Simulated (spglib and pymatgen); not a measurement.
The cell below is in an arbitrary setting: basis, origin, orientation and order of atoms are not standard.

```
La2Ga7Au
1.0
    0.56630     2.38760    -5.76105
    2.80705    -0.59239    -3.37269
   -5.53862    -5.20619    -9.50831
Au Ga La
1 7 2
Direct
  0.47150   0.49310   0.22702
  0.34586   0.99310   0.35266
  0.84586   0.99310   0.35266
  0.34688   0.99310   0.85164
  0.47663   0.49310   0.72189
  0.84688   0.99310   0.85164
  0.71144   0.49310   0.98708
  0.71353   0.49310   0.48499
  0.10435   0.49310   0.59417
  0.10035   0.49310   0.09817
```

**Question.** Find the space group, the conventional cell and the occupied Wyckoff positions.

**Answer.** Tetragonal, point group 4mm, Pearson symbol tP10; the primitive cell holds 10 atoms. Sites, in one of the equivalent choices of origin:

Space group P4mm (No. 99); a = b = 4.4278 Å, c = 10.4392 Å, α = β = γ = 90.00°

```csv
atom,site,symmetry,x,y,z
La,1a,4mm,0.0000,0.0000,0.9960
La,1b,4mm,0.5000,0.5000,0.4920
Ga,2c,2mm.,0.0000,0.5000,0.2505
Ga,2c,2mm.,0.0000,0.5000,0.7494
Ga,1a,4mm,0.0000,0.0000,0.6197
Ga,1a,4mm,0.0000,0.0000,0.3828
Ga,1b,4mm,0.5000,0.5000,0.8849
Au,1b,4mm,0.5000,0.5000,0.1248
```

The structure is the DFT-relaxed one (GGA, GGA+U or r2SCAN) of Materials Project entry mp-1223761. By spglib and pymatgen, symprec 0.01 Å.
